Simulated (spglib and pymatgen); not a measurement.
**Sn$_{2}$PdAu: one structure**

Space group P-3m1 (No. 164); a = b = 4.163 Å, c = 5.698 Å, α = β = 90.00°, γ = 120.00°

```csv
atom,site,symmetry,x,y,z
Sn,2d,3m.,0.3333,0.6667,0.2355
Pd,1a,-3m.,0.0000,0.0000,0.0000
Au,1b,-3m.,0.0000,0.0000,0.5000
```

Question: Which lines does a powder of this crystal give with neutron radiation (λ = 1.5401 Å)?

Answer: Simulated powder pattern, neutron, λ = 1.5401 Å (kinematic, ideal powder, no thermal factors, coherent scattering alone; the 30 strongest lines at most, above 1 %, up to 2θ = 90°):

```csv
2θ (°),d (Å),I/Imax (%),hkl
24.67,3.605,17,(1 0 -1 0)
29.28,3.047,56,(1 0 -1 1)+(0 1 -1 1)
40.30,2.235,100,(0 1 -1 2)+(1 0 -1 2)
43.42,2.082,76,(1 1 -2 0)
50.58,1.803,4.6,(2 0 -2 0)
53.24,1.719,19,(0 2 -2 1)+(2 0 -2 1)
54.55,1.680,16,(0 1 -1 3)+(1 0 -1 3)
60.73,1.523,51,(2 0 -2 2)+(0 2 -2 2)
65.44,1.425,12,(0004)
66.57,1.403,2.9,(1 1 -2 3)
68.82,1.363,5.8,(2 1 -3 0)
71.05,1.325,25,(2 1 -3 1)+(1 2 -3 1)
71.07,1.325,7.7,(1 0 -1 4)+(0 1 -1 4)
72.16,1.308,11,(2 0 -2 3)+(0 2 -2 3)
77.57,1.229,73,(1 2 -3 2)+(2 1 -3 2)
79.70,1.202,31,(3 0 -3 0)
81.84,1.176,56,(1 1 -2 4)
87.10,1.118,6.2,(0 2 -2 4)+(2 0 -2 4)
88.13,1.107,18,(1 2 -3 3)+(2 1 -3 3)
```

Coordinates from mp-1218970 of the Materials Project (computed, not measured). Worked out with spglib and pymatgen to 0.01 Å.
